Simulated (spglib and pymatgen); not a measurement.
```cif
data_F8O4Rb4W2
_chemical_formula_sum 'Rb4 W2 O4 F8'
_space_group_name_H-M_alt 'C2/m'
_space_group_IT_number 12
_space_group_name_Hall '-C 2y'
_cell_length_a 10.66968
_cell_length_b 6.13953
_cell_length_c 4.97973
_cell_angle_alpha 90.000
_cell_angle_beta 91.982
_cell_angle_gamma 90.000
loop_
_atom_site_label
_atom_site_type_symbol
_atom_site_symmetry_multiplicity
_atom_site_Wyckoff_symbol
_atom_site_fract_x
_atom_site_fract_y
_atom_site_fract_z
_atom_site_occupancy
Rb1 Rb 4 i 0.17103 0.50000 0.31391 1
W1 W 2 a 0.00000 0.00000 0.00000 1
O1 O 4 i 0.14502 0.00000 0.21316 1
F1 F 8 j 0.42677 0.26923 0.22099 1
```

### Question
Compute the powder pattern for Mo Kα radiation (λ = 0.71073 Å).

### Answer
Simulated powder pattern, Mo Kα, λ = 0.71073 Å (kinematic, ideal powder, no thermal factors, no anomalous dispersion; the 30 strongest lines at most, above 1 %, up to 2θ = 45°):

| 2θ (°) | d (Å) | I/Imax (%) | hkl |
|---|---|---|---|
| 7.64 | 5.332 | 17 | (200) |
| 7.66 | 5.321 | 36 | (110) |
| 8.19 | 4.977 | 17 | (001) |
| 11.02 | 3.703 | 50 | (-2 0 1) |
| 11.12 | 3.666 | 9.6 | (-1 1 1) |
| 11.32 | 3.604 | 100 | (111) |
| 13.27 | 3.076 | 63 | (310) |
| 13.30 | 3.070 | 29 | (020) |
| 17.30 | 2.363 | 57 | (-2 2 1) |
| 17.65 | 2.317 | 27 | (401) |
| 18.02 | 2.269 | 30 | (-1 1 2) |
| 18.38 | 2.226 | 14 | (202) |
| 21.69 | 1.889 | 16 | (-5 1 1) |
| 22.04 | 1.859 | 16 | (131) |
| 22.13 | 1.851 | 9.8 | (-4 0 2) |
| 22.16 | 1.849 | 14 | (421) |
| 22.75 | 1.802 | 19 | (222) |
| 23.12 | 1.774 | 15 | (330) |
| 25.91 | 1.585 | 13 | (-4 2 2) |
| 26.19 | 1.569 | 14 | (-1 3 2)+(203) |
| 26.66 | 1.541 | 13 | (512) |
| 26.72 | 1.538 | 17 | (620) |
| 26.77 | 1.535 | 8.7 | (040) |
| 27.81 | 1.479 | 12 | (-3 1 3)+(710) |
| 28.19 | 1.459 | 10 | (023) |
| 28.53 | 1.442 | 9.9 | (313) |
| 28.88 | 1.425 | 8.5 | (-5 3 1) |
| 29.03 | 1.418 | 8.1 | (-2 4 1) |
| 29.31 | 1.404 | 8.7 | (711) |
| 32.25 | 1.280 | 8.5 | (441) |

Structure: Materials Project mp-1219649, relaxed with DFT. (spglib and pymatgen; tolerance 0.01 Å.)
